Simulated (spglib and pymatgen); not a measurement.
**Fe₂Re₃: a form to analyse**

```
CELL_PARAMETERS angstrom
      6.43021     0.00000     0.00000
      0.00000     6.43021     0.00000
      0.00000     0.00000     6.43021
ATOMIC_POSITIONS crystal
  Fe 0.68937 0.31063 0.81063
  Fe 0.93937 0.43937 0.06063
  Fe 0.81063 0.68937 0.31063
  Fe 0.56063 0.56063 0.56063
  Fe 0.18937 0.18937 0.18937
  Fe 0.43937 0.06063 0.93937
  Fe 0.31063 0.81063 0.68937
  Fe 0.06063 0.93937 0.43937
  Re 0.30105 0.44895 0.87500
  Re 0.80105 0.05105 0.12500
  Re 0.19895 0.55105 0.37500
  Re 0.69895 0.94895 0.62500
  Re 0.87500 0.30105 0.44895
  Re 0.12500 0.80105 0.05105
  Re 0.37500 0.19895 0.55105
  Re 0.62500 0.69895 0.94895
  Re 0.44895 0.87500 0.30105
  Re 0.05105 0.12500 0.80105
  Re 0.55105 0.37500 0.19895
  Re 0.94895 0.62500 0.69895
```

Compute the reciprocal basis b1, b2, b3 (a_i·b_j = 2π δ_ij).

rows in 1/Å:
```
0.9771  0.0000  0.0000
0.0000  0.9771  0.0000
0.0000  0.0000  0.9771
```

Zone volume 0.9330 Å⁻³.

Reduce the Γ-centred 5×5×5 Monkhorst–Pack mesh by symmetry and time reversal: how many points are left?

10 of 125.

The structure is the DFT-relaxed one (GGA, GGA+U or r2SCAN) of Materials Project entry mp-639789. (spglib and pymatgen; tolerance 0.01 Å.)
